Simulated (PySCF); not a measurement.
Gas-phase reaction: 2 C2H5 + 6 HNC = 5 CH3CN + NH

Method: PySCF energies plus ideal-gas RRHO corrections (1 bar). The comparison is the NASA 1993 polynomial table, which mixes measured and estimated data. S°(298 K) at PBE0/def2-TZVP differs from the NASA 1993 table for C2H5 (+9 J/mol/K); whether the harmonic model or the table's entry is off was not settled. † marks an energy on the PBE0/def2-TZVP geometry and frequencies. CCSD(T) freezes the core. Open shells (unrestricted): C2H5 (multiplicity 2), NH (multiplicity 3); the rest are closed-shell singlets. CCSD(T) isn't extrapolated to the basis-set limit; its ΔH°(298 K) is -665.1 kJ in def2-SVP and -659.2 kJ in def2-TZVPP. The harmonic model lacks anharmonicity and excited electronic states, which grow with temperature; levels with a mode under 35 cm⁻¹ are left out. Internal rotation in C2H5 is treated as a harmonic vibration of one conformer, which makes the entropy rough. The table's entry may be an old estimate for C2H5, HNC, CH3CN, NH (not checked at source).

ΔH° and ΔS° at 298 K: table -724 kJ, -329 J/K; BLYP/def2-TZVP† -631 kJ, -350 J/K; CCSD(T)/def2-SVP† -665 kJ, -350 J/K; CCSD(T)/def2-TZVPP† -659 kJ, -350 J/K.

Q: With the heat capacities included, give log10 K at 1000, 1600, 1800, 2000, 2500 K for each.

A: 
```tsv
T (K)	table	BLYP/def2-TZVP†	CCSD(T)/def2-SVP†	CCSD(T)/def2-TZVPP†
1000	19.7	13.5	15.3	14.9
1600	5.3	0.7	1.8	1.6
1800	2.6	-1.6	-0.7	-0.8
2000	0.5	-3.5	-2.6	-2.8
2500	-3.2	-6.9	-6.2	-6.3
```
Ten kJ in ΔG° is worth 0.52 decades in K at 1000 K and 0.21 at 2500 K. Holding ΔH° and ΔS° at their 298 K values would give -2.0 (table), -5.1 (BLYP/def2-TZVP†), -4.4 (CCSD(T)/def2-SVP†) at 2500 K.
